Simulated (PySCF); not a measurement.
Gas-phase reaction: 2 GaCl₂NH₂ ⇌ 2 GaCl₂ + 2 H₂ + N₂

Method: PySCF energies plus ideal-gas RRHO corrections (1 bar). † marks an energy on the PBE0/def2-TZVP geometry and frequencies; other levels use their own. MP2 and CCSD(T) freeze the core. 6-31G* has spherical d functions here. Open shells (unrestricted): GaCl₂ (multiplicity 2); the rest are closed-shell singlets. B3LYP is the form with VWN-RPA correlation. Ga: all electrons, no relativistic terms. GaCl₂NH₂, GaCl₂: computed as isolated molecules; such fragments, hydroxides, amides, oligomers or adducts are transient or little studied in the gas. MP2 isn't extrapolated to the basis-set limit; its ΔH°(298 K) is 363.4 kJ in def2-SVP and 395.6 kJ in def2-TZVPP. CCSD(T) isn't extrapolated to the basis-set limit; its ΔH°(298 K) is 345.4 kJ in def2-SVP and 378.1 kJ in def2-TZVPP. The harmonic model lacks anharmonicity and excited electronic states, which grow with temperature; levels with a mode under 35 cm⁻¹ are left out. Soft modes under 120 cm⁻¹ make the harmonic entropy rough for GaCl₂NH₂, GaCl₂. Warning, point group unlike the PBE0 one: GaCl₂NH₂ (B3LYP/6-31G*).

ΔH° and ΔS° at 298 K: B3LYP/6-31G* 284 kJ, 375 J/K; CCSD(T)/def2-SVP† 345 kJ, 360 J/K; HF/def2-TZVP† 264 kJ, 360 J/K; MP2/def2-SVP† 363 kJ, 360 J/K; MP2/def2-TZVPP† 396 kJ, 360 J/K.

Problem. With the heat capacities included, give log10 K (1 bar) at 1000, 1200, 1400, 1800, 2500 K from B3LYP/6-31G*, CCSD(T)/def2-SVP†, HF/def2-TZVP†, MP2/def2-SVP†, MP2/def2-TZVPP†.

Solution. 
```
T (K)  B3LYP/6-31G*  CCSD(T)/def2-SVP†  HF/def2-TZVP†  MP2/def2-SVP†  MP2/def2-TZVPP†
-----  ------------  -----------------  -------------  -------------  ---------------
1000            4.8                0.8            5.0           -0.2             -1.8
1200            7.2                3.7            7.3            2.9              1.5
1400            8.9                5.8            8.8            5.1              3.9
1800           11.1                8.5           10.9            8.0              7.0
2500           13.1               11.0           12.7           10.6             10.0
```
